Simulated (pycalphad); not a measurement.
Computed with pycalphad from the COST 507 light-alloy database (1999), at 1 atm. The data set is of 1999 and partly superseded. Phase fractions are per mole of atoms.

**Question.** Give the equilibrium state of Sn-0.4366Zn (wt.%) at 57 °C.

**Answer.** bct (Sn), fraction 0.994, with 0.11 Zn wt.%; hcp (Zn), fraction 0.006, with >99.99 Zn wt.%.

**Question.** Give the equilibrium state of Sn-0.4366Zn (wt.%) at 207 °C.

**Answer.** 
```
T = 480.00 K, P = 101325 Pa, N = 1 mol of atoms
G = -25863 J/mol, H = 5545 J/mol, S = 65.43 J/(mol K)  (SER reference)
chemical potentials (J/mol): Sn -25890, Zn -22496
phase             fraction      x(Sn)      x(Zn)
BCT_A5              0.9623     0.9956     0.0044
LIQUID              0.0377     0.9023     0.0977
```

BCT_A5 is bct (Sn).
